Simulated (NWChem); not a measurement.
# C₂H₄Cl₂Si; SMILES Cl/C=C\[SiH2]Cl

```xyz
9

Cl     0.4095    -2.5706     0.0000
C     -1.0450    -1.6314     0.0000
C     -1.0373    -0.2977     0.0000
Si     0.5288     0.7238     0.0000
Cl    -0.0350     2.7203     0.0000
H     -1.9465    -2.2511     0.0000
H     -2.0131     0.2013     0.0000
H      1.3427     0.4731    -1.2209
H      1.3427     0.4731     1.2209
```
Atoms are numbered in this order, from 1.

Computed with NWChem. Pople sets run with spherical d functions. Coordinates come from a PBE0/def2-SVP optimisation. Level B3LYP/6-31G*: energy and gradient on several grids; changes count from the extra-fine grid, which is no exact limit either.

| grid | size of the energy change (μHa) | largest change of a gradient component (μHa/bohr) |
|---|---|---|
| xcoarse | 1000 | 3000 |
| coarse | 30 | 70 |
| medium | < 10 | 50 |
| fine | < 10 | < 30 |
| xfine | < 10 | < 30 |
